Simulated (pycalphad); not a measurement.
An equivalent pycalphad script:

```python
from pycalphad import Database, equilibrium, calculate, variables as v
import numpy as np
db = Database('COST507.tdb')
comps = ['MN', 'AL', 'VA']
phases = ['AL11MN4', 'AL12MN', 'AL4MN', 'AL6MN', 'AL8MN5_D810', 'BCC_A2', 'CBCC_A12', 'CUB_A13', 'FCC_A1', 'HCP_A3', 'LIQUID']
eq = equilibrium(db, comps, phases, {v.X('AL'): 0.112, v.T: np.arange(1650, 499, -40), v.P: 101325, v.N: 1}, output=['HM', 'SM'])
```

Source of the numbers: pycalphad with the COST 507 light-alloy database (1999); pressure 1 atm. The database dates from 1999; later assessments differ in places, in temperatures and in the compounds included. Amounts are mole fractions of atoms. Kinetics are ignored, which matters at the lower temperatures.

Results at three of the temperatures:

```
T = 1490.00 K, P = 101325 Pa, N = 1 mol of atoms
G = -94312 J/mol, H = 39584 J/mol, S = 89.86 J/(mol K)  (SER reference)
chemical potentials (J/mol): Mn -89324, Al -133862
phase             fraction      x(Mn)      x(Al)
BCC_A2              1.0000     0.8880     0.1120
```

```
T = 1450.00 K, P = 101325 Pa, N = 1 mol of atoms
G = -90742 J/mol, H = 37824 J/mol, S = 88.67 J/(mol K)  (SER reference)
chemical potentials (J/mol): Mn -85650, Al -131114
phase             fraction      x(Mn)      x(Al)
BCC_A2              1.0000     0.8880     0.1120
```

```
T = 1410.00 K, P = 101325 Pa, N = 1 mol of atoms
G = -87219 J/mol, H = 36085 J/mol, S = 87.45 J/(mol K)  (SER reference)
chemical potentials (J/mol): Mn -82025, Al -128401
phase             fraction      x(Mn)      x(Al)
BCC_A2              1.0000     0.8880     0.1120
```

Changes of the phase set, refined by bisection:

```json
[
 {"T (K)": "1575.0", "phases above": "liquid", "phases below": "bcc + liquid"},
 {"T (K)": "1572.0", "phases above": "bcc + liquid", "phases below": "bcc"},
 {"T (K)": "1326.1", "phases above": "bcc", "phases below": "bcc + β-Mn"},
 {"T (K)": "1323.9", "phases above": "bcc + β-Mn", "phases below": "β-Mn"},
 {"T (K)": "646.6", "phases above": "β-Mn", "phases below": "α-Mn + β-Mn"}
]
```

BCC_A2 is bcc. The hcp model here describes the intermediate ε phase of Al-Mn.
